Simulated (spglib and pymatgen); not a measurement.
**SiPbO$_{3}$: a form to analyse**

```cif
data_O36Pb12Si12
_chemical_formula_sum 'Si12 Pb12 O36'
_space_group_name_H-M_alt 'P2/c'
_space_group_IT_number 13
_space_group_name_Hall '-P 2yc'
_cell_length_a 11.22192
_cell_length_b 7.05223
_cell_length_c 13.00114
_cell_angle_alpha 90.000
_cell_angle_beta 119.641
_cell_angle_gamma 90.000
loop_
_atom_site_label
_atom_site_type_symbol
_atom_site_symmetry_multiplicity
_atom_site_Wyckoff_symbol
_atom_site_fract_x
_atom_site_fract_y
_atom_site_fract_z
_atom_site_occupancy
Si1 Si 4 g 0.24919 0.18034 0.96275 1
Si2 Si 4 g 0.13796 0.40619 0.10863 1
Si3 Si 4 g 0.53666 0.12664 0.15398 1
Pb1 Pb 4 g 0.19833 0.30557 0.40121 1
Pb2 Pb 4 g 0.56231 0.61693 0.15255 1
Pb3 Pb 4 g 0.12763 0.06168 0.67417 1
O1 O 4 g 0.13985 0.04531 0.85680 1
O2 O 4 g 0.28274 0.63069 0.41205 1
O3 O 4 g 0.24645 0.57439 0.16898 1
O4 O 4 g 0.09917 0.28605 0.19557 1
O5 O 4 g 0.38766 0.05482 0.04429 1
O6 O 4 g 0.36264 0.05265 0.78930 1
O7 O 4 g 0.59972 0.29077 0.10795 1
O8 O 2 c 0.00000 0.50000 0.00000 1
O9 O 2 f 0.50000 0.22607 0.25000 1
O10 O 4 g 0.18403 0.23822 0.04688 1
```

**Question.** Which lines does a powder of this crystal give with Cu Kα radiation (λ = 1.54184 Å)?

**Answer.** Simulated powder pattern, Cu Kα, λ = 1.54184 Å (kinematic, ideal powder, no thermal factors, no anomalous dispersion; the 30 strongest lines at most, above 1 %, up to 2θ = 90°):

```csv
2θ (°),d (Å),I/Imax (%),hkl
13.69,6.470,27,(-1 0 2)
15.21,5.825,74,(-1 1 1)
15.51,5.715,100,(110)
24.99,3.563,100,(-2 1 3)
25.17,3.538,93,(112)
26.43,3.372,56,(211)
26.71,3.337,87,(-1 2 1)
26.83,3.322,22,(013)
27.07,3.293,50,(-3 1 2)
27.43,3.251,75,(300)
27.57,3.235,47,(-2 0 4)
29.32,3.046,52,(121)
29.53,3.025,47,(202)
29.93,2.985,53,(-3 0 4)
30.70,2.912,45,(-2 2 2)
30.98,2.886,28,(-1 1 4)
31.67,2.825,47,(004)
31.98,2.798,72,(-4 0 2)
32.57,2.749,30,(-3 1 4)
32.85,2.727,32,(-1 2 3)
33.56,2.671,38,(122)
34.54,2.597,27,(221)
35.45,2.532,41,(-3 2 1)
38.29,2.351,23,(030)
39.14,2.301,47,(031)
42.27,2.138,29,(-5 1 3)
43.86,2.064,22,(-4 0 6)
44.56,2.033,41,(-1 2 5)
52.25,1.751,23,(323)
59.38,1.556,36,(-6 2 1)+(-5 2 7)
```

The structure is the DFT-relaxed one (GGA, GGA+U or r2SCAN) of Materials Project entry mp-21723. Analysis: spglib and pymatgen, 0.01 Å.
